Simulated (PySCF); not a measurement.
Gas-phase reaction: 2 SnHCl + SnHF3 + 3 H2 = 2 Cl + 3 SnH3F

Method: PySCF energies plus ideal-gas RRHO corrections (1 bar). † marks an energy on the PBE0/def2-TZVP geometry and frequencies; other levels use their own. MP2 and CCSD(T) freeze the core. Open shells (unrestricted): Cl (multiplicity 2, electronic degeneracy 6); the rest are closed-shell singlets. Spin-orbit splitting is ignored; it lowers the true energy and changes the entropy of Cl. B3LYP is the form with VWN-RPA correlation. Sn: scalar-relativistic def2 core potential, no spin-orbit coupling. SnHCl, SnHF3, SnH3F: computed as isolated molecules; such fragments, hydroxides, amides, oligomers or adducts are transient or little studied in the gas. MP2 isn't extrapolated to the basis-set limit; its ΔH°(298 K) is 439.3 kJ in def2-SVP and 525.9 kJ in def2-TZVPP. CCSD(T) isn't extrapolated to the basis-set limit; its ΔH°(298 K) is 421.7 kJ in def2-SVP and 469.3 kJ in def2-TZVPP. The harmonic model lacks anharmonicity and excited electronic states, which grow with temperature; levels with a mode under 35 cm⁻¹ are left out.

| level | ΔE electronic, kJ | ΔH°(298 K), kJ | ΔS°(298 K), J/K | ΔG°(1000 K), kJ |
|---|---|---|---|---|
| B3LYP/def2-TZVP† | 509 | 522 | -121 | 651 |
| CCSD(T)/def2-SVP† | 409 | 422 | -121 | 551 |
| MP2/def2-SVP† | 426 | 439 | -121 | 568 |
| MP2/def2-TZVPP† | 513 | 526 | -121 | 655 |
| PBE/def2-SVP | 514 | 525 | -124 | 656 |
| PBE0/def2-TZVP | 483 | 496 | -121 | 625 |
ΔH° is lowest at CCSD(T)/def2-SVP† and highest at MP2/def2-TZVPP†. No reference value is set beside these.
